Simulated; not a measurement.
The pair A = PH3 (SMILES P) (first 4 atoms), B = C2H3N (SMILES CC#N); geometry from B3LYP-D3(BJ)/def2-TZVP.
(charge 0, multiplicity 1):
```xyz
10

P      0.229     0.895     0.174
H     -0.262    -0.394    -0.145
H     -1.059     1.445     0.373
H      0.313     1.313    -1.179
C      1.261     0.305     3.879
C     -0.053    -0.158     3.464
N     -1.090    -0.519     3.123
H      1.857    -0.532     4.242
H      1.768     0.761     3.028
H      1.166     1.042     4.676
```

Correlated levels freeze the cores. MP2 and its Hartree–Fock in aug-cc-pV(T+d)Z are density fitted.

Run with an electronic-structure code (Gaussian orbitals). Values without a source in brackets are computed.

The counterpoise-corrected interaction energy is E(AB) − E(A in the pair's basis) − E(B in the pair's basis). Total energies (hartree):

```tsv
level	AB	A in the pair's basis	B in the pair's basis
HF/aug-cc-pV(D+d)Z	-474.4219079	-342.4778469	-131.9437007
MP2/aug-cc-pV(D+d)Z	-475.0051382	-342.6203669	-132.3811290
HF/aug-cc-pV(T+d)Z	-474.4662741	-342.4906575	-131.9752850
MP2/aug-cc-pV(T+d)Z	-475.1656850	-342.6640472	-132.4974506
CCSD(T)/aug-cc-pV(D+d)Z	-475.0788516	-342.6550923	-132.4206414
```

Q: Work out the counterpoise-corrected interaction energy at the basis-set limit: extrapolate the MP2 correlation part as X⁻³, take Hartree–Fock from the larger set, and add the CCSD(T) − MP2 difference of aug-cc-pV(D+d)Z.

A: 
1. Differences (1 hartree = 627.509 kcal/mol): HF/aug-cc-pV(D+d)Z -0.226; MP2/aug-cc-pV(D+d)Z -2.286; HF/aug-cc-pV(T+d)Z -0.208; MP2/aug-cc-pV(T+d)Z -2.627; CCSD(T)/aug-cc-pV(D+d)Z -1.956.
2. Correlation parts, MP2 less HF: -2.059 in aug-cc-pV(D+d)Z (X = 2), -2.419 in aug-cc-pV(T+d)Z (X = 3).
3. Limit (3³·(-2.419) − 2³·(-2.059))/(3³ − 2³) = -2.571; with HF/aug-cc-pV(T+d)Z it gives -2.779.
4. CCSD(T) less MP2 in aug-cc-pV(D+d)Z: 0.329.
Result: -2.45 kcal/mol, against -2.29 at MP2/aug-cc-pV(D+d)Z. It is an estimate of this method's limit, not of the exact value.

The program is a first-principles code.
